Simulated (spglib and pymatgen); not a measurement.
Space group P-1 (No. 2); a = 5.791 Å, b = 6.236 Å, c = 6.479 Å, α = 67.33°, β = 79.01°, γ = 83.70°

| atom | site | symmetry | x | y | z |
|---|---|---|---|---|---|
| Eu | 2i | 1 | 0.2376 | 0.1496 | 0.0783 |
| Eu | 2i | 1 | 0.6755 | 0.3014 | 0.3508 |
| Ga | 2i | 1 | 0.1399 | 0.2452 | 0.5715 |
| Ga | 2i | 1 | 0.2090 | 0.6102 | 0.1935 |

Q: Expand the sites to the full conventional cell.

A: 8 atoms, in fractional coordinates:

```tsv
atom	x	y	z
Eu	0.2376	0.1496	0.0783
Eu	0.7624	0.8504	0.9217
Eu	0.3245	0.6986	0.6492
Eu	0.6755	0.3014	0.3508
Ga	0.1399	0.2452	0.5715
Ga	0.8601	0.7548	0.4285
Ga	0.2090	0.6102	0.1935
Ga	0.7910	0.3898	0.8065
```

Coordinates from mp-1079244 of the Materials Project (computed, not measured). Worked out with spglib and pymatgen to 0.01 Å.
